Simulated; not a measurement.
A self-consistent single point of NiSi2 (I4mm, 3 atoms in the cell) with the unnamed code.

Computed with PBE (plane waves, PAW; the unnamed code).

The change in words: lattice scaled by 0.98; kpoints.mp_grid.grid: 11 11 11 → 12 12 12. Reference geometry:
```yaml
crystal:
  lattice:
    - [0.00000, 2.69688, 2.69688]
    - [2.69688, 0.00000, 2.69688]
    - [2.69688, 2.69688, 0.00000]
  atoms:
    - { symbol: Si, position: [0.25000, 0.25000, 0.25000] }
    - { symbol: Si, position: [0.75000, 0.75000, 0.75000] }
    - { symbol: Ni, position: [0.00927, 0.00927, 0.99073] }
```

Reference input (self-consistent single point, DFT, PBE, plane waves, default PAW files): basis.ecutwfc = 30.9 Ry; kpoints.mp_grid.grid = 11 11 11; hamiltonian.xc = pbe; hamiltonian.pseudopotentials = {kind: paw} (the program's default PAW files); scf.occupations.method = gaussian; scf.occupations.width = 0.0073 Ry. This run's input differs from it in these lines:

Input for the unnamed code:
```diff
@@ -2,5 +2,5 @@
   lattice:
-    - [0.00000000, 2.69688500, 2.69688500]
-    - [2.69688500, 0.00000000, 2.69688500]
-    - [2.69688500, 2.69688500, 0.00000000]
+    - [0.00000000, 2.64294700, 2.64294700]
+    - [2.64294700, 0.00000000, 2.64294700]
+    - [2.64294700, 2.64294700, 0.00000000]
   atoms:
@@ -12,3 +12,3 @@
 kpoints:
-  mp_grid: { grid: [11, 11, 11] }
+  mp_grid: { grid: [12, 12, 12] }
 hamiltonian:
```

Log, with long lists cut:

```
SCF iter   1: F=—  HF=-7112.237410 eV  |F-HF|=—  |Δ(HF+E_count)|=         —  Δρ=1.20e-2  dr2=3.71e-2  ethr=1.77e-3  ⟨swp⟩=5.0  Hψ=14218  notcnv=0
all-band conjugate gradients solve this SCF's bands
preconditioner: auto → Kerker (q_TF=auto, 2.573 Å⁻¹)
SCF iter   2: F=—  HF=-7112.234135 eV  |F-HF|=—  |Δ(HF+E_count)|=   3.28e-3  Δρ=3.44e-3  dr2=4.05e-3  ethr=1.43e-4  ⟨swp⟩=1.9  Hψ=4379  notcnv=0  defer=1
   [... lines left out ...]
SCF iter   4: F=—  HF=-7112.233725 eV  |F-HF|=—  |Δ(HF+E_count)|=   2.06e-5  Δρ=3.97e-4  dr2=5.75e-5  ethr=1.96e-6  ⟨swp⟩=2.6  Hψ=4210  notcnv=0  defer=1
SCF iter   5: F=—  HF=-7112.233713 eV  |F-HF|=—  |Δ(HF+E_count)|=   1.13e-5  Δρ=1.18e-4  dr2=6.91e-6  ethr=2.21e-7  ⟨swp⟩=2.2  Hψ=3463  notcnv=0  defer=1
SCF iter   6: F=—  HF=-7112.233717 eV  |F-HF|=—  |Δ(HF+E_count)|=   3.51e-6  Δρ=3.34e-5  dr2=5.75e-7  ethr=2.66e-8  ⟨swp⟩=2.0  Hψ=3644  notcnv=0  defer=1
SCF iter   7: F=-7112.233717 eV  HF=-7112.233717 eV  |F-HF|=2.43e-8  |Δ(HF+E_count)|=   9.24e-8  Δρ=9.83e-6  dr2=3.43e-8  ethr=3.85e-10  ⟨swp⟩=5.3  Hψ=12417  notcnv=0
SCF 1 converged in 7 iterations: F = -7112.233717 eV  dr2 = 3.43e-8
Free energy (F): -7112.233717 eV
Internal energy: -7112.230145 eV  (E = F + TS)
E sigma→0 (E₀):  -7112.231931 eV
Entropy (-TS):   -0.003572 eV (-1.191 meV/atom)
Fermi energy:    14.575234 eV
--- Forces (eV/Å), atoms counted from 1 ---
  atom   1  Si     0.00000000    -0.00000000     0.32294762
  atom   2  Si    -0.00000000     0.00000000     0.32294762
  atom   3  Ni     0.00000000     0.00000000    -0.64591656
--- Stress (GPa, compression-positive) ---
       15.988797       0.000000       0.000000
        0.000000      15.988797       0.000000
        0.000000       0.000000      15.778890
  P = ⅓ Tr σ = 15.9188 GPa (159.188 kbar)
  The stress holds the Pulay correction. Without it, at fixed plane waves, as pw.x and ABINIT print it: P = 15.8596 GPa
```

The run converged in 7 iterations. Against the reference run the free energy rises by 47.7 meV/atom, the pressure goes from 4.59 to 15.92 GPa and the largest force goes from 0.520 to 0.646 eV/Å.

The starting cell has typed, rounded lattice constants, without a prior relaxation at this level. Its lattice was rescaled by up to half a per cent. One atom was moved a little off its site on purpose. For this run, on top of that: lattice scaled by 0.98. Spin polarisation is off. With a pressure of about 16 GPa the cell is away from its equilibrium volume at this level. The unnamed code's pressure includes its estimate of the finite-basis (Pulay) stress.
